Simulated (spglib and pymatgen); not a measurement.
# PrCoSb2: one structure

PrCoSb$_{2}$: tetragonal, a = 4.3848 Å, b = 4.3848 Å, c = 9.9442 Å, α = 90.00°, β = 90.00°, γ = 90.00°.

Q: Give the spacings of the planes (312) and (332) and the angle between them.

A: d(312) = 1.336 Å, d(332) = 1.012 Å, angle between normals 26.1°; both lie in the zone [-2 0 3].

Q: Give the spacings of the planes (322) and (130) and the angle between them.

A: d(322) = 1.181 Å, d(130) = 1.387 Å, angle between normals 39.9°; both lie in the zone [-6 2 7].

Q: Compute d for (2 2 -1) and (1 -1 1) and their interplanar angle.

A: d(2 2 -1) = 1.532 Å, d(1 -1 1) = 2.960 Å, angle between normals 92.6°; both lie in the zone [1 -3 -4].

Structure: Materials Project mp-1078839, relaxed with DFT. By spglib and pymatgen, symprec 0.01 Å.
